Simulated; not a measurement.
The work function (top / bottom face where they differ) in a series of structures.

Cell A: a slab of TaN (rock salt, Fm-3m) cut along (100), 41 atoms, square cell of 6.25 Å (39.0 Å²), symmetry Pmm2 within 0.02 Å, 10.7 Å thick under 16 Å of vacuum, in-plane vectors held at the crystal's; planes from bottom to top: Ta4N4 × 5 | O; added, foreign or displaced atoms, above the top plane: O bound to 2 Ta at 2.02 Å; partly filled levels (a metallic host or states in the gap) with PBE; spin state with PBE: run without spin, k-point mesh 4×4×1.
```
CELL_PARAMETERS angstrom
      6.24556     0.00000     0.00000
      0.00000     6.24556     0.00000
      0.00000     0.00000    26.31214
ATOMIC_POSITIONS crystal
  Ta 0.99840 0.00821 0.30930
  Ta 0.99840 0.49179 0.30930
  N  0.24734 0.25000 0.29203
  N  0.24693 0.75000 0.30177
  Ta 0.49752 0.01266 0.30948
  Ta 0.49752 0.48734 0.30948
  N  0.74847 0.25000 0.29236
  N  0.74930 0.75000 0.30205
  N  0.99803 0.02485 0.38716
  Ta 0.26962 0.25000 0.38371
  N  0.99803 0.47515 0.38716
  Ta 0.22550 0.75000 0.38819
  N  0.49817 0.97366 0.39028
  Ta 0.72640 0.25000 0.38388
  N  0.49817 0.52634 0.39028
  Ta 0.77092 0.75000 0.38823
  Ta 0.99814 0.98305 0.47014
  Ta 0.99814 0.51695 0.47014
  N  0.23137 0.25000 0.46458
  N  0.26377 0.75000 0.47576
  Ta 0.49796 0.01726 0.47385
  Ta 0.49796 0.48274 0.47385
  N  0.76488 0.25000 0.46477
  N  0.73234 0.75000 0.47581
  N  0.99789 0.00542 0.55306
  Ta 0.25752 0.25000 0.54840
  N  0.99789 0.49458 0.55306
  Ta 0.25351 0.75000 0.56153
  N  0.49778 0.00296 0.56472
  Ta 0.73810 0.25000 0.54853
  N  0.49778 0.49704 0.56472
  Ta 0.74222 0.75000 0.56149
  Ta 0.99790 0.97999 0.63261
  Ta 0.99790 0.52001 0.63261
  N  0.22638 0.25000 0.62935
  N  0.25855 0.75000 0.65352
  Ta 0.49783 0.01256 0.64640
  Ta 0.49783 0.48744 0.64640
  N  0.76946 0.25000 0.62943
  N  0.73715 0.75000 0.65351
  O  0.49768 0.25000 0.69844
```

Cell B: a slab of TaN (rock salt, Fm-3m) cut along (100), 21 atoms, square cell of 4.42 Å (19.5 Å²), symmetry Cmm2 within 0.02 Å, 10.6 Å thick under 16 Å of vacuum, in-plane vectors held at the crystal's; planes from bottom to top: Ta2N2 × 5 | O; added, foreign or displaced atoms, above the top plane: O bound to 2 Ta at 2.00 Å; partly filled levels (a metallic host or states in the gap) with PBE; spin state with PBE: run without spin, k-point mesh 7×7×1.
```
CELL_PARAMETERS angstrom
      4.41628     0.00000     0.00000
      0.00000     4.41628     0.00000
      0.00000     0.00000    26.31214
ATOMIC_POSITIONS crystal
  N  0.99373 0.50627 0.29508
  Ta 0.99788 0.00603 0.30976
  Ta 0.49397 0.50212 0.30976
  N  0.49818 0.00182 0.29511
  Ta 0.01571 0.48429 0.38468
  N  0.97466 0.98270 0.39000
  Ta 0.47623 0.02377 0.38473
  N  0.51730 0.52534 0.39000
  N  0.00655 0.49345 0.46743
  Ta 0.98651 0.99459 0.47628
  Ta 0.50541 0.51349 0.47628
  N  0.48530 0.01470 0.46753
  Ta 0.96844 0.53156 0.55335
  N  0.02098 0.02894 0.56163
  Ta 0.52356 0.97644 0.55349
  N  0.47106 0.47902 0.56163
  N  0.96262 0.53738 0.63530
  Ta 0.02433 0.03179 0.64381
  Ta 0.46821 0.47567 0.64381
  N  0.53010 0.96990 0.63545
  O  0.24593 0.25407 0.69854
```

Cell C: a slab of TaN (rock salt, Fm-3m) cut along (100), 11 atoms, square cell of 3.12 Å (9.8 Å²), symmetry Pmm2 within 0.02 Å, 10.9 Å thick under 15 Å of vacuum, in-plane vectors held at the crystal's; planes from bottom to top: TaN × 4 | N | Ta | O; added, foreign or displaced atoms, above the top plane: O bound to 2 Ta at 1.98 Å; partly filled levels (a metallic host or states in the gap) with PBE; spin state with PBE: run without spin, k-point mesh 10×10×1.
```
CELL_PARAMETERS angstrom
      3.12278     0.00000     0.00000
      0.00000     3.12278     0.00000
      0.00000     0.00000    26.31214
ATOMIC_POSITIONS crystal
  Ta 0.98500 0.00000 0.30594
  N  0.48500 0.50000 0.29147
  N  0.98483 0.00000 0.38724
  Ta 0.48487 0.50000 0.38056
  Ta 0.98486 0.00000 0.47480
  N  0.48486 0.50000 0.46435
  N  0.98479 0.00000 0.56147
  Ta 0.48481 0.50000 0.55253
  Ta 0.98478 0.00000 0.65920
  N  0.48477 0.50000 0.63157
  O  0.98477 0.50000 0.70567
```

Computed with an electronic-structure code (plane waves, PAW), its PAW set soft_1, cutoff 420 eV, 500 eV for r2SCAN. The structures are at rest with PBE, within the held lattices; other levels are single points on them. Neutral cells; Fermi-Dirac smearing of at most 0.05 eV in the solids, energies taken to zero width. The lattices are those relaxed with PBE, so at other levels the solids can be strained, which adds to the spread. Larger cells are relaxed from a start prepared with the learned potential CHGNet, on a coarser mesh till forces fall under 0.03 eV/Å, which some starts already meet. Cells are local rest points, mostly with their start's symmetry. The runs are scalar-relativistic, without spin-orbit coupling. No correction for cell size. A dispersion term ran beside these levels; it doesn't touch the electrons. Vacuum level less Fermi level; the slabs are metallic.

### Question
Predict the work function (top / bottom face where they differ) (eV) of each cell with PBE.

### Answer
| system | PBE |
|---|---|
| A | 4.10 / 2.96 |
| B | 4.86 / 3.20 |
| C | 6.14 / 3.17 |

With PBE the top face's value is lowest for A and highest for C.

### Question
How do the other levels compare?

### Answer
| cell | r2SCAN |
|---|---|
| A | 4.07 / 2.84 |
| B | 4.90 / 3.13 |
| C | 6.25 / 3.08 |

With r2SCAN the top face's value is lowest for A and highest for C.

The program is a quantum-chemistry and plane-wave code.
